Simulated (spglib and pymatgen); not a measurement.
Simulated powder pattern, Cu Kα, λ = 1.54184 Å (kinematic, ideal powder, no thermal factors, no anomalous dispersion; the 14 strongest lines at most, above 1 %, up to 2θ = 90°):

```tsv
2θ (°)	I/Imax (%)
20.34	100
23.53	17
33.51	89
39.52	57
41.36	6.0
48.13	16
52.76	25
54.24	9.0
59.92	32
63.97	19
70.43	9.9
74.18	19
80.28	14
83.89	6.9
```

### Question
Pick the candidate that matches the pattern.
A) K2Pt, Fm-3m (No. 225), a = b = c = 7.5629 Å, α = β = γ = 90.00°
B) K2S, Fm-3m (No. 225), a = b = c = 7.4139 Å, α = β = γ = 90.00°
C) KCl, Fm-3m (No. 225), a = b = c = 6.2837 Å, α = β = γ = 90.00°
D) PtSe2, P-3m1 (No. 164), a = b = 3.7173 Å, c = 5.8201 Å, α = β = 90.00°, γ = 120.00°

### Answer
A, K2Pt, Fm-3m (No. 225), a = b = c = 7.5629 Å, α = β = γ = 90.00°

Other candidates: PtSe2, DFT-relaxed, Materials Project mp-1115; K2S, DFT-relaxed, Materials Project mp-1022; KCl, DFT-relaxed, Materials Project mp-23193.

The structure is the DFT-relaxed one (GGA, GGA+U or r2SCAN) of Materials Project entry mp-1062676. (spglib and pymatgen; tolerance 0.01 Å.)
